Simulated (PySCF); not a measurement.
Gas-phase reaction: 2 WO₂(OH)₂ ⇌ 2 WO₃ + 4 H + O₂

Computed with PySCF and rigid-rotor harmonic-oscillator thermochemistry at 1 bar. † marks an energy on the PBE0/def2-TZVP geometry and frequencies; other levels use their own. MP2 and CCSD(T) freeze the core. Open shells (unrestricted): H (multiplicity 2), O₂ (multiplicity 3); the rest are closed-shell singlets. W: scalar-relativistic def2 core potential, no spin-orbit coupling. MP2 isn't extrapolated to the basis-set limit. CCSD(T) isn't extrapolated to the basis-set limit. Warning, large T1 diagnostic: WO₂(OH)₂, WO₃ (CCSD(T)/def2-SVP†, CCSD(T)/def2-TZVPP†).

| level | ΔH°(298 K), kJ |
|---|---|
| CCSD(T)/def2-SVP† | 1904 |
| CCSD(T)/def2-TZVPP† | ? |
| HF/def2-TZVP† | 1847 |
| MP2/def2-SVP† | ? |
| PBE/def2-SVP | ? |
| PBE/def2-TZVP† | 1888 |
| PBE0/def2-QZVP† | 1986 |
| PBE0/def2-SVP† | 1937 |
| PBE0/def2-TZVP | ? |
| ωB97X-V/def2-TZVP† | 2020 |

Task: What belongs in the gaps?

Result: 
- CCSD(T)/def2-TZVPP†, ΔH°(298 K), kJ: 2015
- MP2/def2-SVP†, ΔH°(298 K), kJ: 1823
- PBE/def2-SVP, ΔH°(298 K), kJ: 1857
- PBE0/def2-TZVP, ΔH°(298 K), kJ: 1963
